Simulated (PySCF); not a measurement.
Gas-phase reaction: 2 HF + C₄H₈ (isobutene) = CH₃CHF₂ + 2 CH₃

Method: PySCF energies plus ideal-gas RRHO corrections (1 bar). † marks an energy on the PBE0/def2-TZVP geometry and frequencies; other levels use their own. MP2 freezes the core. 6-31G* has spherical d functions here. Open shells (unrestricted): CH₃ (multiplicity 2); the rest are closed-shell singlets. B3LYP is the form with VWN-RPA correlation. MP2 isn't extrapolated to the basis-set limit.

B3LYP/6-31G* gives ΔH°(298 K) = 215 kJ.

Problem. What do PBE0/def2-TZVP, PBE0/def2-SVP†, MP2/def2-TZVPP† give?

Solution. PBE0/def2-TZVP: 303 kJ; PBE0/def2-SVP†: 273 kJ; MP2/def2-TZVPP†: 364 kJ. For scale, ΔH°(298 K) is 215 kJ at this level, 320 kJ at ωB97M-V/def2-TZVP†, and runs from 119 to 366 kJ over the 19 levels computed († marks an energy on the PBE0/def2-TZVP geometry).
